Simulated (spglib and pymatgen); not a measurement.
## Ca3Tl: one structure

This cell was written in a non-standard basis with a shifted origin.

```cif
data_Ca3Tl
_chemical_formula_sum 'Ca3 Tl1'
_space_group_name_H-M_alt 'P 1'
_space_group_IT_number 1
_cell_length_a 8.05165
_cell_length_b 5.69338
_cell_length_c 5.69338
_cell_angle_alpha 120.000
_cell_angle_beta 45.000
_cell_angle_gamma 90.000
loop_
_space_group_symop_operation_xyz
  'x, y, z'
loop_
_atom_site_label
_atom_site_type_symbol
_atom_site_fract_x
_atom_site_fract_y
_atom_site_fract_z
_atom_site_occupancy
Ca1 Ca 0.92511 0.38516 0.05480 1
Ca2 Ca 0.42511 0.38516 0.05480 1
Ca3 Ca 0.17511 0.88516 0.05480 1
Tl1 Tl 0.67511 0.88516 0.05480 1
```

Question: Find the space group, the conventional cell and the occupied Wyckoff positions.

Answer: Cubic, point group m-3m, Pearson symbol cF16; the primitive cell holds 4 atoms. Sites, in one of the equivalent choices of origin:

Space group Fm-3m (No. 225); a = b = c = 8.052 Å, α = β = γ = 90.00°

```json
[
 {"atom": "Ca", "site": "4b", "symmetry": "m-3m", "x": "0.5000", "y": "0.5000", "z": "0.5000"},
 {"atom": "Ca", "site": "8c", "symmetry": "-43m", "x": "0.2500", "y": "0.2500", "z": "0.2500"},
 {"atom": "Tl", "site": "4a", "symmetry": "m-3m", "x": "0.0000", "y": "0.0000", "z": "0.0000"}
]
```

Coordinates from mp-30482 of the Materials Project (computed, not measured). (spglib and pymatgen; tolerance 0.01 Å.)
